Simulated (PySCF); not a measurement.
SMILES O(CC)[SiH](O[CH2])C, doublet, GFN2-xTB optimised geometry.

```
18

C     -2.48    -1.36     1.90
O     -1.30    -0.98     1.40
Si    -0.84    -0.25     0.00
C     -1.32    -1.24    -1.54
O      0.77    -0.25     0.00
C      1.67     0.23     0.97
C      3.08    -0.24     0.63
H     -2.45    -1.90     2.82
H     -3.36    -1.30     1.30
H     -1.40     1.11     0.00
H     -2.40    -1.37    -1.58
H     -0.87    -2.22    -1.54
H     -1.02    -0.73    -2.45
H      1.37    -0.14     1.96
H      1.63     1.32     0.99
H      3.36     0.13    -0.35
H      3.78     0.13     1.37
H      3.11    -1.32     0.61
```

Density from unrestricted CAM-B3LYP/def2-SVP (PySCF 2.14.0) at that geometry.

Minimum of the electron density along straight lines between bonded atoms, close to the bond critical point (lines longer than 1.1 times the sum of covalent radii, or with two minima, are not listed):

```json
[
 {"bond": "C1–O2", "length / Å": "1.336", "ρ at the minimum / e bohr⁻³": "0.283", "∇²ρ there / e bohr⁻⁵": "0.14", "position (fraction from the first atom)": "0.33"},
 {"bond": "O2–Si3", "length / Å": "1.641", "ρ at the minimum / e bohr⁻³": "0.123", "∇²ρ there / e bohr⁻⁵": "1.02", "position (fraction from the first atom)": "0.59"},
 {"bond": "Si3–C4", "length / Å": "1.892", "ρ at the minimum / e bohr⁻³": "0.116", "∇²ρ there / e bohr⁻⁵": "0.32", "position (fraction from the first atom)": "0.38"},
 {"bond": "Si3–O5", "length / Å": "1.611", "ρ at the minimum / e bohr⁻³": "0.134", "∇²ρ there / e bohr⁻⁵": "1.14", "position (fraction from the first atom)": "0.41"},
 {"bond": "O5–C6", "length / Å": "1.404", "ρ at the minimum / e bohr⁻³": "0.252", "∇²ρ there / e bohr⁻⁵": "…", "position (fraction from the first atom)": "0.66"},
 {"bond": "C6–C7", "length / Å": "1.521", "ρ at the minimum / e bohr⁻³": "0.253", "∇²ρ there / e bohr⁻⁵": "-0.61", "position (fraction from the first atom)": "0.51"},
 {"bond": "C1–H8", "length / Å": "1.072", "ρ at the minimum / e bohr⁻³": "0.289", "∇²ρ there / e bohr⁻⁵": "-1.14", "position (fraction from the first atom)": "0.65"},
 {"bond": "C1–H9", "length / Å": "1.073", "ρ at the minimum / e bohr⁻³": "0.287", "∇²ρ there / e bohr⁻⁵": "-1.11", "position (fraction from the first atom)": "0.64"},
 {"bond": "Si3–H10", "length / Å": "1.468", "ρ at the minimum / e bohr⁻³": "0.119", "∇²ρ there / e bohr⁻⁵": "0.32", "position (fraction from the first atom)": "0.49"},
 {"bond": "C4–H11", "length / Å": "1.086", "ρ at the minimum / e bohr⁻³": "0.272", "∇²ρ there / e bohr⁻⁵": "-0.97", "position (fraction from the first atom)": "0.62"},
 {"bond": "C4–H12", "length / Å": "1.086", "ρ at the minimum / e bohr⁻³": "0.272", "∇²ρ there / e bohr⁻⁵": "-0.99", "position (fraction from the first atom)": "0.63"},
 {"bond": "C4–H13", "length / Å": "1.084", "ρ at the minimum / e bohr⁻³": "0.273", "∇²ρ there / e bohr⁻⁵": "-0.99", "position (fraction from the first atom)": "0.63"},
 {"bond": "C6–H14", "length / Å": "1.095", "ρ at the minimum / e bohr⁻³": "0.283", "∇²ρ there / e bohr⁻⁵": "-1.09", "position (fraction from the first atom)": "0.64"},
 {"bond": "C6–H15", "length / Å": "1.097", "ρ at the minimum / e bohr⁻³": "0.281", "∇²ρ there / e bohr⁻⁵": "-1.07", "position (fraction from the first atom)": "0.63"},
 {"bond": "C7–H16", "length / Å": "1.087", "ρ at the minimum / e bohr⁻³": "0.278", "∇²ρ there / e bohr⁻⁵": "-1.04", "position (fraction from the first atom)": "0.63"},
 {"bond": "C7–H17", "length / Å": "1.087", "ρ at the minimum / e bohr⁻³": "0.277", "∇²ρ there / e bohr⁻⁵": "-1.02", "position (fraction from the first atom)": "0.63"},
 {"bond": "C7–H18", "length / Å": "1.087", "ρ at the minimum / e bohr⁻³": "0.278", "∇²ρ there / e bohr⁻⁵": "-1.04", "position (fraction from the first atom)": "0.63"}
]
```

**Question.** Fill in the missing entries.

**Answer.** 
- O5–C6, ∇²ρ there / e bohr⁻⁵: -0.28
